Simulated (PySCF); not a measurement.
Gas-phase reaction: 2 Cs + Cl2 = Cs2Cl2

Computed with PySCF and rigid-rotor harmonic-oscillator thermochemistry at 1 bar. 'Table' is the NASA 1993 thermochemical table (part measured, part estimated). † marks an energy on the PBE0/def2-TZVP geometry and frequencies. Open shells (unrestricted): Cs (multiplicity 2); the rest are closed-shell singlets. Cs: scalar-relativistic def2 core potential, no spin-orbit coupling. For this reaction the table lies outside the span of B3LYP, CCSD(T), M06-2X, MP2, PBE0, r2SCAN, ωB97M-V, ωB97X-V in their largest bases here; which side is off was not settled. The table's entry may be an old estimate for Cs2Cl2 (not checked at source).

BLYP/def2-TZVP† gives ΔH°(298 K) = -709.8 kJ.

Question: What does ωB97M-V/def2-TZVP† give, and where does the table lie?

Answer: ωB97M-V/def2-TZVP†: -789.0 kJ. Table: -812.8 kJ.
